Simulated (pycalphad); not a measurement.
All values are pycalphad results on the COST 507 light-alloy database (1999) (1 atm), not direct measurements. The database dates from 1999; later assessments differ in places, in temperatures and in the compounds included. Phase fractions are per mole of atoms.

Alloy Ti-19Fe (at.%). At 1227 °C the liquid holds 21 and the bcc solid 13.1 at.% Fe; the final invariant liquid holds 28.8 at.%.

Task: Use the Scheil equation x_L = x₀ f_L^(k−1) with a constant partition coefficient to estimate the liquid left at the invariant point, and compare with a stepwise Scheil-Gulliver run on the full database.

Result: k = 0.62, so f_L = (28.8/19)^(1/(k − 1)) ≈ 0.33. The stepwise run (steps of 4 K), in which k changes along the path, leaves 0.25 at 1076 °C.
